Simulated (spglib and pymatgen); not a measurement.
The cell below is in an arbitrary setting: basis, origin, orientation and order of atoms are not standard.

```
CELL_PARAMETERS angstrom
      5.87392    11.37231     3.39725
     -5.87392   -11.37231     0.00000
      5.87392     0.00000    -3.39725
ATOMIC_POSITIONS crystal
  B  0.19667 0.50712 0.54327
  B  0.97147 0.78192 0.31807
  B  0.20538 0.15996 0.55198
  B  0.43191 0.22845 0.77851
  B  0.50238 0.44974 0.84898
  B  0.87803 0.09504 0.22463
  B  0.86932 0.44220 0.21592
  B  0.10323 0.82024 0.44983
  B  0.25102 0.70560 0.59762
  B  0.57232 0.15242 0.91892
  B  0.70841 0.00495 0.05501
  B  0.36629 0.59721 0.71289
  B  0.13512 0.21522 0.48172
  B  0.93958 0.38694 0.28618
  B  0.82368 0.89656 0.17028
  B  0.64279 0.37371 0.98939
  Fe 0.49233 0.83994 0.33893
  Fe 0.32457 0.00442 0.17117
  Fe 0.75013 0.59774 0.59673
  Fe 0.58237 0.76222 0.42897
  Ho 0.01419 0.12765 0.86079
  Ho 0.06051 0.47451 0.90711
  Ho 0.75997 0.37343 0.60657
  Ho 0.31473 0.22873 0.16133
```

Task: Find the space group, the conventional cell and the occupied Wyckoff positions.

Result: Orthorhombic, point group mmm, Pearson symbol oP24; the primitive cell holds 24 atoms. Sites, in one of the equivalent choices of origin:

Space group Pbam (No. 55); a = 5.8739 Å, b = 11.3723 Å, c = 3.3973 Å, α = β = γ = 90.00°

```tsv
atom	site	symmetry	x	y	z
Ho	4h	..m	0.3729	0.1503	0.5000
Fe	4h	..m	0.3711	0.4161	0.5000
B	4g	..m	0.1126	0.0467	0.0000
B	4g	..m	0.1383	0.4672	0.0000
B	4g	..m	0.0228	0.1908	0.0000
B	4g	..m	0.2186	0.3164	0.0000
```

The structure is the DFT-relaxed one (GGA, GGA+U or r2SCAN) of Materials Project entry mp-1212115. By spglib and pymatgen, symprec 0.01 Å.
